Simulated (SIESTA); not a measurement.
SIESTA 5.4.2, DFT, PBE, numerical atomic orbitals DZP, PseudoDojo PBE standard norm-conserving (rewritten from UPF to PSML): Hf3Ge2 (from the phase in space group 127, mp-976273) (Ge4Hf6), 10 atoms. Basis and mesh were picked for this test and aren't claimed converged.

```yaml
cell: 7.10, 7.10, 3.70 Å; 90, 90, 90°
task: scf
k mesh: 4×4×6
PAO.BasisSize: DZP
PAO.EnergyShift: 0.01 Ry
MeshCutoff: 300 Ry
ElectronicTemperature: 300 K
MaxSCFIterations: 200
SCF.DM.Tolerance: 0.0001
Diag.ParallelOverK: true
SolutionMethod: diagon (default)
Diag.Algorithm: Divide-and-Conquer (default)
SCF.H.Tolerance: 0.001 eV (default)
k-points: 60
basis_orbitals: 186
electrons: 128
real_space_mesh: 80×80×40
```

Settings of this run: SCF.Mixer.Method = Pulay, SCF.Mixer.Weight = 0.01, SCF.Mixer.History = 6, SCF.Mix = Hamiltonian, SCF.Mixer.Variant = stable, SCF.Mixer.Restart = 0, SCF.Mix.First = true; 2 ranks.

```tsv
iteration	FreeEng (eV)	dDmax	dHmax (eV)
1	-18926.812690	1.465458	5.914649
2	-18926.976033	0.003257	5.808703
3	-18930.678385	0.131890	1.888843
4	-18927.746689	0.103886	4.725800
5	-18930.397613	0.141739	2.106742
6	-18930.432479	0.005176	1.957134
7	-18930.878611	0.032114	1.192995
8	-18930.659025	0.078299	1.867960
9	-18930.880745	0.038682	0.760023
10	-18930.890946	0.033079	1.063407
11	-18931.028671	0.025217	0.138726
12	-18931.028351	0.000171	0.149968
13	-18931.030181	0.002671	0.061428
14	-18931.030602	0.001297	0.007237
15	-18931.030605	0.000137	0.001891
16	-18931.030605	0.000016	0.001812
17	-18931.030605	0.000046	0.001814
18	-18931.030605	0.000013	0.001825
19	-18931.030609	0.000320	0.000629
20	-18931.030609	0.000002	0.000628
```

It converged after 20 SCF iterations.

Q: The cycle is slow. Which setting should be changed?

A: One answer among several that fit: SCF.Mixer.Weight = 0.35 (9 SCF iterations) or SCF.Mixer.Weight = 0.5 (9 SCF iterations) or SCF.Mixer.Weight = 0.25 (10 SCF iterations), all else kept. The other changes of this size gave: SCF.Mixer.Weight = 0.15 (12). The first change moves the result by: energy equal as printed, forces (largest component) 0.048 meV/Å, pressure 0.0015 GPa. Counts are of single runs.
